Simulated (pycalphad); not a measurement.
Source of the numbers: pycalphad with the COST 507 light-alloy database (1999); pressure 1 atm. These are 1990s assessments: newer ones move some temperatures and phases. Amounts are mole fractions of atoms.

Question: Give the equilibrium state of Al-0.21Mg-2.47Mn (at.%) at 550 K.

Answer: fcc, fraction 0.679, with 0.31 Mg, <0.01 Mn at.%; AL12MN, fraction 0.321, with no Mg, 7.7 Mn at.%.

Question: Give the equilibrium state of Al-0.21Mg-2.47Mn (at.%) at 850 K.

Answer: 
```
T = 850.00 K, P = 101325 Pa, N = 1 mol of atoms
G = -35144 J/mol, H = 12553 J/mol, S = 56.11 J/(mol K)  (SER reference)
chemical potentials (J/mol): Al -33010, Mg -72900, Mn -116002
phase             fraction      x(Al)      x(Mg)      x(Mn)
FCC_A1              0.8451     0.9945     0.0025     0.0030
AL6MN               0.1549     0.8571       none     0.1429
```

Database names, with the compositions (at.%) that they take in these runs: AL6MN: Al 86 Mn 14; AL12MN: Al 92 Mn 8. FCC_A1 is fcc. An entry "none" or "no" means that the model of the phase leaves that element out.
